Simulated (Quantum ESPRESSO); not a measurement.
Field gradients of BaTe from PBE PAW (JTH datasets; density from pw.x of a modified build of Quantum ESPRESSO, gradients reconstructed from it by a script), 20 Ha, k-mesh 6×6×6 through Γ:

```
CELL_PARAMETERS angstrom
      0.00000     3.56264     3.50947
      3.56264     0.00000     3.50947
      3.56264     3.56264     0.00000
ATOMIC_POSITIONS crystal
  Ba 0.00000 0.00000 0.00000
  Te 0.50000 0.50000 0.50000
```
The cell was made here from a computed Materials Project entry: strained by -1 % along the cube axis and by +0.5 % across it, atoms relaxed (PBE without dispersion, pw.x of Quantum ESPRESSO, symmetry kept). The parent is BaTe in Fm-3m; whether this form has been observed was not checked. Stability against distortions was not tested.

Vzz is the sum of three terms, each taken along its main axis: the smooth valence density, the ions (nucleus and frozen core) with the augmentation charges of all other spheres, and the all-electron minus smooth density in the atom's own sphere. The split hangs on the datasets.  Cores are frozen. Ba, Te had no test against all-electron runs. Spin–orbit coupling is left out, a limit on Ba, Te.

| site | smooth valence density | ions and other spheres | own sphere | Vzz (a.u.) |
|---|---|---|---|---|
| Ba (atom 1) | -0.005 | 0.004 | (withheld) | (withheld) |
| Te (atom 2) | -0.009 | 0.008 | (withheld) | (withheld) |

**Question.** Fill in the missing entries.

**Answer.** 
- Ba (atom 1), own sphere: -0.157
- Ba (atom 1), Vzz (a.u.): -0.158
- Te (atom 2), own sphere: -0.154
- Te (atom 2), Vzz (a.u.): -0.155
